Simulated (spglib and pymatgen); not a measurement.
```cif
data_Mg8O32Rh16
_chemical_formula_sum 'Mg8 Rh16 O32'
_space_group_name_H-M_alt 'Fd-3m :1'
_space_group_IT_number 227
_space_group_name_Hall 'F 4d 2 3 -1d'
_cell_length_a 8.55580
_cell_length_b 8.55580
_cell_length_c 8.55580
_cell_angle_alpha 90.000
_cell_angle_beta 90.000
_cell_angle_gamma 90.000
loop_
_atom_site_label
_atom_site_type_symbol
_atom_site_symmetry_multiplicity
_atom_site_Wyckoff_symbol
_atom_site_fract_x
_atom_site_fract_y
_atom_site_fract_z
_atom_site_occupancy
Mg1 Mg 8 a 0.00000 0.00000 0.00000 1
Rh1 Rh 16 d 0.62500 0.62500 0.62500 1
O1 O 32 e 0.38504 0.38504 0.38504 1
```

Problem. How many optical modes are there at Γ, of which symmetry, and which show in IR and Raman spectra?

Solution. Point group m-3m, 14 atoms in the primitive cell, 42 modes. Γ = A1g + Eg + T1g + 3T2g + 2A2u + 2Eu + 5T1u + 2T2u. Acoustic: T1u. IR active: 4T1u. Raman active: A1g + Eg + 3T2g. Silent: T1g + 2A2u + 2Eu + 2T2u. (Labels as in phonopy's character tables, standard setting.)

Structure: Materials Project mp-3319, relaxed with DFT. (spglib and pymatgen; tolerance 0.01 Å.)
